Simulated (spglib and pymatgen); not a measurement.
## Mn$_{2}$Hg$_{2}$SF$_{6}$ in Fd-3m

```cif
data_F48Hg16Mn16S8
_chemical_formula_sum 'Mn16 Hg16 S8 F48'
_space_group_name_H-M_alt 'Fd-3m :1'
_space_group_IT_number 227
_space_group_name_Hall 'F 4d 2 3 -1d'
_cell_length_a 11.17411
_cell_length_b 11.17411
_cell_length_c 11.17411
_cell_angle_alpha 90.000
_cell_angle_beta 90.000
_cell_angle_gamma 90.000
loop_
_atom_site_label
_atom_site_type_symbol
_atom_site_symmetry_multiplicity
_atom_site_Wyckoff_symbol
_atom_site_fract_x
_atom_site_fract_y
_atom_site_fract_z
_atom_site_occupancy
Mn1 Mn 16 c 0.12500 0.12500 0.12500 1
Hg1 Hg 16 d 0.62500 0.62500 0.62500 1
S1 S 8 b 0.50000 0.50000 0.50000 1
F1 F 48 f 0.00000 0.00000 0.20078 1
```

### Question
How many optical modes are there at Γ, of which symmetry, and which show in IR and Raman spectra?

### Answer
Point group m-3m, 22 atoms in the primitive cell, 66 modes. Γ = A1g + Eg + 2T1g + 4T2g + 3A2u + 3Eu + 8T1u + 4T2u. Acoustic: T1u. IR active: 7T1u. Raman active: A1g + Eg + 4T2g. Silent: 2T1g + 3A2u + 3Eu + 4T2u. (Labels as in phonopy's character tables, standard setting.)

Structure: Materials Project mp-17745, relaxed with DFT. Analysis: spglib and pymatgen, 0.01 Å.
